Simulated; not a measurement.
A run for the program: R-wB97X-V/def2-TZVPP on C2H8BN (SMILES BN(C)C), a point of a torsion scan.

Input for the program:
```yaml
crystal:
  periodic: [false, false, false]
  atoms:
    - {symbol: B, position_ang: [-0.83635621, 1.22441605, 0.56694175]}
    - {symbol: N, position_ang: [0.01582748, 0.42941699, -0.16707296]}
    - {symbol: C, position_ang: [-0.02257962, 0.30781099, -1.60633184]}
    - {symbol: C, position_ang: [1.06093836, -0.38796893, 0.40519724]}
    - {symbol: H, position_ang: [-1.65472468, 1.85309703, 0.01167663]}
    - {symbol: H, position_ang: [-0.72734884, 1.25761765, 1.73324451]}
    - {symbol: H, position_ang: [0.93125294, 0.62039809, -2.04491232]}
    - {symbol: H, position_ang: [-0.81541671, 0.93086140, -2.01028161]}
    - {symbol: H, position_ang: [-0.20475253, -0.73150673, -1.90039745]}
    - {symbol: H, position_ang: [1.06818298, -0.27804321, 1.48588334]}
    - {symbol: H, position_ang: [0.90347701, -1.44334509, 0.15795146]}
    - {symbol: H, position_ang: [2.03983748, -0.09193171, 0.01287814]}
basis:
  gaussian:
    orbitals: def2-TZVPP
hamiltonian:
  xc: {name: wB97X-V}
scf: {lower_state_search: off}
```

The log:

```
WARN dft: RAYON_NUM_THREADS=1 ignored (pool sized by the plan → 1); use --threads N
Functional definition: wB97X-V
these checks for a lower state are left out or cut short: stability, starts, cluster_reference, orbital_swaps, neighbouring_geometries, increment
integrals: 0.17 GiB planned
1156 factors; their error is unknown
integrals: 0.21 GiB planned
322 factors; integrals over basis functions are off by at most 1.1e-5 eV
mean field: 1.59 GiB planned
mean field evaluation 1: about -4368.0389 eV, gradient 4.2e1 eV
mean field evaluation 2: about -4369.0394 eV, gradient 3.7e1 eV
mean field evaluation 4: about -4371.8040 eV, gradient 1.5e0 eV
mean field evaluation 8: about -4371.8184 eV, gradient 6.9e-2 eV
mean field evaluation 16: about -4371.8033 eV, gradient 1.3e-5 eV
mean field -4371.80334065 eV, -160.6608094543 hartree, gradient 3.3e-6 eV, S^2 0.000000; 0 other end points of the search recorded, 0 dependent functions left out
reference -4371.80333848 eV, -160.6608093744 hartree; 16, 16 occupied and 220, 220 virtual orbitals, 1156 factors
Total energy: -4371.80333848 eV, -160.6608093744 hartree
Checks for a lower state left out: stability, starts, cluster_reference, orbital_swaps, neighbouring_geometries, increment
```

The calculation finished and met its thresholds.

Cost: roughly 7 core-seconds.
